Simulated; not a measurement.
Checking a run of the unnamed code on a (100) slab of Nb3Sn (cut from a parent of space group no. 223; 8 atoms in the cell). The aim is a self-consistent single point with DFT, PBEsol, plane waves, PAW files made with PBE.

Cell that was meant: a = 5.3246 Å, b = 5.3246 Å, c = 13.9934 Å, α = 90.00°, β = 90.00°, γ = 90.00°.

Part of the input:

Input for the unnamed code:
```yaml
  pseudopotentials: { paw: { folder: ./paw }, kind: paw }
scf:
  occupations: { method: fermi_dirac, width: 0.136 eV }
  convergence: { dr2_threshold: 1.0e+00 eV }
output:
  forces: true
  eigenvalues: true
```

Output (repeated stretches shortened):

```
   [... lines left out ...]
PAW frozen core: Sn, regenerated for the run's functional, and the local potential with it
Initial density: superposition of atomic densities (neutral atoms: chi_scale 0, normalization atom)
Initial wavefunctions: pseudopotential atomic-orbital guess
Eigensolver: davidson
Functional: x = pbesol(κ = 0.804, μ = 0.12345679012345678), c = pbesol(β = 0.046)
SCF iter   1: F=—  HF=-38872.736387 eV  |F-HF|=—  |Δ(HF+E_count)|=         —  Δρ=4.93e-2  dr2=3.20e1  ethr=3.10e-3  ⟨swp⟩=8.1  Hψ=3007  notcnv=0
all-band conjugate gradients solve this SCF's bands
preconditioner: auto → LDOS
SCF iter   2: F=—  HF=-38868.734045 eV  |F-HF|=—  |Δ(HF+E_count)|=    4.00e0  Δρ=3.92e-2  dr2=2.44e1  ethr=3.10e-3  ⟨swp⟩=4.3  Hψ=1791  notcnv=0
   [... lines left out ...]
WARN: F and its Harris–Foulkes estimate disagree by 7.03e-2 eV at the final density (on a DFT+U run the figure also counts the on-site term, by absolute value) …
solved again in the potential of the output density, not every published eigenvalue holds within its bar: 660 eigenvalues moved, the lowest at band 0 …
SCF 1 converged in 4 iterations: F = -38866.019031 eV  dr2 = 9.80e-2
Stability not checked: this state was not tested for a lower state beside it, because too few of the mixer's solves of this state at the end of the SCF gave a …
Free energy (F): -38866.019031 eV
Internal energy: -38865.327321 eV  (E = F + TS)
E sigma→0 (E₀):  -38865.673176 eV
Entropy (-TS):   -0.691710 eV (-86.464 meV/atom)
Fermi energy:    4.039490 eV
--- Forces (eV/Å), atoms counted from 1 ---
  atom   1  Nb     0.02696955    -0.02891058     1.26200212
  atom   2  Nb     0.19114074    -0.25577894     0.15224948
  atom   3  Nb     0.74256972    -0.44358312     0.60047700
   [... lines left out ...]
  atom   8  Sn    -0.23610432     0.79861459    -0.27804328
--- Stress (GPa, compression-positive) ---
       -4.043278      -0.045282       0.084949
       -0.045254      -6.365603       0.075343
        0.084931       0.075378      -3.095889
  P = ⅓ Tr σ = -4.5016 GPa (-45.016 kbar)
  The stress holds the Pulay correction. Without it, at fixed plane waves, as pw.x and ABINIT print it: P = -4.5059 GPa
```

Task: Is this run sound? If not, what is wrong?

Result: The run is not sound. The fault is a convergence threshold that is too loose. A loop that stops early leaves an energy error of second order in the density error, but errors of first order in forces and stress. To fix it, tighten the threshold. The run converged in 4 iterations without an error; against the sound input the free energy goes up by 6.8 meV/atom and the largest force goes from 1.369 to 1.419 eV/Å.

The sound input it was made from differs as follows (other fixes are possible):
```diff
-  convergence: { dr2_threshold: 1.0e+00 eV }
```

With that input, the run converged in 11 iterations: free energy E − TS (on the zero of these files) -38866.0738 eV; Fermi level (on the code's own zero) 4.14 eV; pressure averaged over the cell with its vacuum -4.53 GPa; largest force (vector length) 1.369 eV/Å (DFT, PBEsol, plane waves, PAW files made with PBE).

On the sound input: the starting cell comes from a database of computed structures (which also holds hypothetical and non-ambient phases and stackings), without a prior relaxation at this level. The slab is cut from that crystal, and its faces are unrelaxed. Its atoms were displaced at random. Spin polarisation is off. The two faces of this cut differ, and no dipole correction was used. Forces in this geometry exceed 1 eV/Å.
